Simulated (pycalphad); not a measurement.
All values are pycalphad results on the COST 507 light-alloy database (1999) (1 atm), not direct measurements. The database dates from 1999; later assessments differ in places, in temperatures and in the compounds included. Phase fractions are per mole of atoms.

Question: Give the equilibrium state of Sn-45.03Zn (wt.%) at 202 °C.

Answer: hcp (Zn), fraction 0.533, with 99.91 Zn wt.%; liquid, fraction 0.467, with 8.2 Zn wt.%.

Question: Give the equilibrium state of Sn-45.03Zn (wt.%) at 27 °C.

Answer: hcp (Zn), fraction 0.597, with >99.99 Zn wt.%; bct (Sn), fraction 0.403, with 0.08 Zn wt.%.
